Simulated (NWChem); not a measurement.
Isomers of C3H5FO, each optimised at PBE0/def2-SVP with NWChem, gas phase unless a solvent is named. Flexible species stand in one conformer each, which need not be the lowest.  Relative energies count from the lowest isomer at each level and are electronic, without zero-point energy, on those geometries.

A: C=C(F)OC
B: FC1COC1
C: CO/C=C/F
D: F[C@@H]1[C@H](C1)O

| quantity | A | B | C | D |
|---|---|---|---|---|
| relative energy, PBE/def2-SVP (kcal/mol) | 0.0 | 8.7 | ? | 7.3 |
| relative energy, B3LYP/def2-SVP (kcal/mol) | 0.0 | 10.7 | 10.1 | 10.1 |
| relative energy, r2SCAN/def2-SVP (kcal/mol) | 0.0 | 9.6 | ? | 7.4 |
| SMD solvation free energy in water, PBE0/def2-SVP (kcal/mol) | 0.7 | -3.5 | ? | -5.0 |
| SMD solvation free energy in toluene, PBE0/def2-SVP (kcal/mol) | -1.6 | -3.5 | ? | -4.6 |

Question: Fill in the missing entries.

Answer: 
- relative energy, PBE/def2-SVP (kcal/mol), C: 10.3
- relative energy, r2SCAN/def2-SVP (kcal/mol), C: 11.7
- SMD solvation free energy in water, PBE0/def2-SVP (kcal/mol), C: -0.2
- SMD solvation free energy in toluene, PBE0/def2-SVP (kcal/mol), C: -1.9
